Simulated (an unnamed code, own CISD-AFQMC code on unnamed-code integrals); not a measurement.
H4NSSi, SMILES `[SiH3][N+]S` (excited triplet) (charge 1, multiplicity 3). This triplet is an excited state, 0.96 eV above the relaxed singlet at the level composite: frozen-core CCSD(T) with HF/cc-pVQZ and the correlation energy extrapolated as X^-3 from cc-pVTZ and cc-pVQZ, plus phaseless AFQMC minus CCSD(T) in cc-pVDZ // B3LYP-D3(BJ)/def2-TZVP (unnamed code), with a statistical error of ±0.01 eV.

Cartesian coordinates (Å):
```xyz
7

Si    -1.1345     0.0206     0.0697
N      0.6448    -0.1844    -0.0868
S      2.1468    -0.6312     0.0399
H     -1.4026     0.0257     1.5149
H     -1.6677    -1.1276    -0.6837
H     -1.3094     1.3218    -0.6045
H      2.7225     0.5751    -0.2495
```
Charge +1, spin multiplicity 3.

Frozen-core energies in cc-pVDZ from the unnamed code at a geometry from B3LYP-D3(BJ)/def2-TZVP; the HF reference has <S^2> = 2.04 and the T1 diagnostic is 0.025.

```
level    energy (Ha)
-------  -----------
HF        -742.91018
MP2       -743.25370
CCSD      -743.30830
CCSD(T)   -743.32006
```

Estimate the energies of CCSDT, phaseless AFQMC, CISD trial (own CISD-AFQMC code on the unnamed code integrals; ±0.38 mHa) and CCSDT(Q), and give each level's difference from CCSDT(Q).


| level | energy (Ha) | difference from CCSDT(Q) (mHa) |
|---|---|---|
| MP2 | -743.25370 | 68.84 |
| CCSD | -743.30830 | 14.24 |
| CCSD(T) | -743.32006 | 2.49 |
| CCSDT | -743.32161 | 0.93 |
| phaseless AFQMC, CISD trial (own CISD-AFQMC code on the unnamed code integrals; ±0.38 mHa) | -743.32150 | 1.04 |
| CCSDT(Q) | -743.32254 | 0.00 |
